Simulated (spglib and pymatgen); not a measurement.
# Ta(BMo)2: one structure

```cif
data_B4Mo4Ta2
_chemical_formula_sum 'Ta2 B4 Mo4'
_space_group_name_H-M_alt 'P4/mbm'
_space_group_IT_number 127
_space_group_name_Hall '-P 4 2ab'
_cell_length_a 6.12653
_cell_length_b 6.12653
_cell_length_c 3.19233
_cell_angle_alpha 90.000
_cell_angle_beta 90.000
_cell_angle_gamma 90.000
loop_
_atom_site_label
_atom_site_type_symbol
_atom_site_symmetry_multiplicity
_atom_site_Wyckoff_symbol
_atom_site_fract_x
_atom_site_fract_y
_atom_site_fract_z
_atom_site_occupancy
Ta1 Ta 2 a 0.00000 0.00000 0.00000 1
B1 B 4 g 0.39070 0.10930 0.00000 1
Mo1 Mo 4 h 0.17383 0.32617 0.50000 1
```

Q: Compute the powder pattern for Mo Kα radiation (λ = 0.71073 Å).

A: Simulated powder pattern, Mo Kα, λ = 0.71073 Å (kinematic, ideal powder, no thermal factors, no anomalous dispersion; the 30 strongest lines at most, above 1 %, up to 2θ = 45°):

```json
[
 {"2θ (°)": "9.41", "d (Å)": "4.332", "I/Imax (%)": "46", "hkl": "(110)"},
 {"2θ (°)": "13.32", "d (Å)": "3.063", "I/Imax (%)": "6.4", "hkl": "(200)"},
 {"2θ (°)": "14.90", "d (Å)": "2.740", "I/Imax (%)": "35", "hkl": "(210)"},
 {"2θ (°)": "15.90", "d (Å)": "2.570", "I/Imax (%)": "76", "hkl": "(111)"},
 {"2θ (°)": "18.50", "d (Å)": "2.210", "I/Imax (%)": "100", "hkl": "(201)"},
 {"2θ (°)": "18.89", "d (Å)": "2.166", "I/Imax (%)": "33", "hkl": "(220)"},
 {"2θ (°)": "19.68", "d (Å)": "2.079", "I/Imax (%)": "43", "hkl": "(211)"},
 {"2θ (°)": "21.14", "d (Å)": "1.937", "I/Imax (%)": "60", "hkl": "(310)"},
 {"2θ (°)": "22.87", "d (Å)": "1.792", "I/Imax (%)": "9.3", "hkl": "(221)"},
 {"2θ (°)": "24.78", "d (Å)": "1.656", "I/Imax (%)": "11", "hkl": "(311)"},
 {"2θ (°)": "25.73", "d (Å)": "1.596", "I/Imax (%)": "17", "hkl": "(002)"},
 {"2θ (°)": "27.45", "d (Å)": "1.498", "I/Imax (%)": "7.0", "hkl": "(112)"},
 {"2θ (°)": "27.67", "d (Å)": "1.486", "I/Imax (%)": "9.6", "hkl": "(410)"},
 {"2θ (°)": "29.82", "d (Å)": "1.381", "I/Imax (%)": "16", "hkl": "(401)"},
 {"2θ (°)": "29.86", "d (Å)": "1.379", "I/Imax (%)": "9.7", "hkl": "(212)"},
 {"2θ (°)": "30.07", "d (Å)": "1.370", "I/Imax (%)": "14", "hkl": "(420)"},
 {"2θ (°)": "30.59", "d (Å)": "1.347", "I/Imax (%)": "13", "hkl": "(411)"},
 {"2θ (°)": "31.34", "d (Å)": "1.316", "I/Imax (%)": "34", "hkl": "(331)"},
 {"2θ (°)": "32.11", "d (Å)": "1.285", "I/Imax (%)": "14", "hkl": "(222)"},
 {"2θ (°)": "32.79", "d (Å)": "1.259", "I/Imax (%)": "9.3", "hkl": "(421)"},
 {"2θ (°)": "33.53", "d (Å)": "1.232", "I/Imax (%)": "31", "hkl": "(312)"},
 {"2θ (°)": "34.41", "d (Å)": "1.202", "I/Imax (%)": "3.5", "hkl": "(510)"},
 {"2θ (°)": "36.84", "d (Å)": "1.125", "I/Imax (%)": "19", "hkl": "(511)"},
 {"2θ (°)": "38.14", "d (Å)": "1.088", "I/Imax (%)": "6.9", "hkl": "(412)"},
 {"2θ (°)": "39.54", "d (Å)": "1.051", "I/Imax (%)": "11", "hkl": "(530)"},
 {"2θ (°)": "39.98", "d (Å)": "1.040", "I/Imax (%)": "11", "hkl": "(422)"},
 {"2θ (°)": "40.23", "d (Å)": "1.033", "I/Imax (%)": "5.3", "hkl": "(113)"},
 {"2θ (°)": "40.73", "d (Å)": "1.021", "I/Imax (%)": "7.0", "hkl": "(600)"},
 {"2θ (°)": "41.41", "d (Å)": "1.005", "I/Imax (%)": "9.0", "hkl": "(203)"},
 {"2θ (°)": "41.99", "d (Å)": "0.992", "I/Imax (%)": "4.1", "hkl": "(213)"}
]
```

Coordinates from mp-1079659 of the Materials Project (computed, not measured). Worked out with spglib and pymatgen to 0.01 Å.
